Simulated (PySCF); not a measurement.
Gas-phase reaction: 2 SnF3 → 2 SnF2 + F2

Computed with PySCF and rigid-rotor harmonic-oscillator thermochemistry at 1 bar. † marks an energy on the PBE0/def2-TZVP geometry and frequencies. CCSD(T) freezes the core. Open shells (unrestricted): SnF3 (multiplicity 2); the rest are closed-shell singlets. Sn: scalar-relativistic def2 core potential, no spin-orbit coupling. SnF3: computed as isolated molecules; such fragments, hydroxides, amides, oligomers or adducts are transient or little studied in the gas. CCSD(T) isn't extrapolated to the basis-set limit; its ΔH°(298 K) is 332.5 kJ in def2-SVP and 342.4 kJ in def2-TZVPP. The harmonic model lacks anharmonicity and excited electronic states, which grow with temperature; levels with a mode under 35 cm⁻¹ are left out.

ΔH° and ΔS° at 298 K: BLYP/def2-TZVP† 300 kJ, 134 J/K; CCSD(T)/def2-SVP† 332 kJ, 134 J/K; HF/def2-TZVP† 450 kJ, 134 J/K; M06-2X/def2-TZVP† 417 kJ, 134 J/K.

**Question.** With the heat capacities included, give log10 K (1 bar) at 600, 1200, 1400, 1600, 2000 K from BLYP/def2-TZVP†, CCSD(T)/def2-SVP†, HF/def2-TZVP†, M06-2X/def2-TZVP†.

**Answer.** 
```csv
T (K),BLYP/def2-TZVP†,CCSD(T)/def2-SVP†,HF/def2-TZVP†,M06-2X/def2-TZVP†
600,-19.2,-22.1,-32.3,-29.4
1200,-6.4,-7.9,-13.0,-11.6
1400,-4.7,-5.9,-10.3,-9.0
1600,-3.3,-4.4,-8.2,-7.2
2000,-1.5,-2.3,-5.4,-4.6
```
